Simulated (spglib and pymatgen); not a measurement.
An unreduced description of a crystal follows.

```
RbVCuF6
1.0
   -6.97103    -7.66737    10.45176
   -6.97103     7.66737     0.00000
    0.00000    -7.66737     0.00000
Cu F Rb V
4 24 4 4
Direct
  0.02334   0.04293   0.73986
  0.52334   0.46169   0.15862
  0.03596   0.53031   0.21462
  0.53596   0.94907   0.63338
  0.68292   0.86247   0.59961
  0.43575   0.98787   0.03131
  0.37638   0.66901   0.71269
  0.18292   0.32299   0.66055
  0.45504   0.27441   0.03964
  0.18292   0.32299   0.06013
  0.26509   0.08100   0.03618
  0.10426   0.71759   0.33360
  0.60426   0.62519   0.24120
  0.12355   0.00413   0.34193
  0.76509   0.94012   0.89530
  0.87638   0.12953   0.17321
  0.12355   0.00413   0.85977
  0.68292   0.86247   0.20003
  0.37638   0.66901   0.31311
  0.79421   0.05188   0.47794
  0.62355   0.30007   0.15571
  0.87638   0.12953   0.77363
  0.29421   0.91100   0.33706
  0.62355   0.30007   0.63787
  0.95504   0.36681   0.13204
  0.93575   0.69193   0.21753
  0.93575   0.69193   0.73537
  0.43575   0.98787   0.51347
  0.40398   0.36119   0.67748
  0.15532   0.63081   0.69576
  0.65532   0.60985   0.67480
  0.90398   0.38215   0.69844
  0.77965   0.99600   0.18662
  0.77965   0.99600   0.68662
  0.27965   0.99600   0.68662
  0.27965   0.99600   0.18662
```

### Question
Find the space group, the conventional cell and the occupied Wyckoff positions.

### Answer
Orthorhombic, point group mmm, Pearson symbol oP36; the primitive cell holds 36 atoms. Sites, in one of the equivalent choices of origin:

Space group Pnma (No. 62); a = 6.971 Å, b = 7.667 Å, c = 10.452 Å, α = 90.00°, β = 90.00°, γ = 90.00°

```json
[
 {"atom": "Rb", "site": "4c", "symmetry": ".m.", "x": "0.0105", "y": "0.2500", "z": "0.6243"},
 {"atom": "V", "site": "4a", "symmetry": "-1", "x": "0.0000", "y": "0.0000", "z": "0.0000"},
 {"atom": "Cu", "site": "4c", "symmetry": ".m.", "x": "0.2094", "y": "0.2500", "z": "0.2563"},
 {"atom": "F", "site": "8d", "symmetry": "1", "x": "0.2697", "y": "0.0502", "z": "0.4033"},
 {"atom": "F", "site": "4c", "symmetry": ".m.", "x": "0.0704", "y": "0.2500", "z": "0.9854"},
 {"atom": "F", "site": "8d", "symmetry": "1", "x": "0.1480", "y": "0.5089", "z": "0.1561"},
 {"atom": "F", "site": "4c", "symmetry": ".m.", "x": "0.4538", "y": "0.2500", "z": "0.1754"}
]
```

Structure: Materials Project mp-1209206, relaxed with DFT. Analysis: spglib and pymatgen, 0.01 Å.
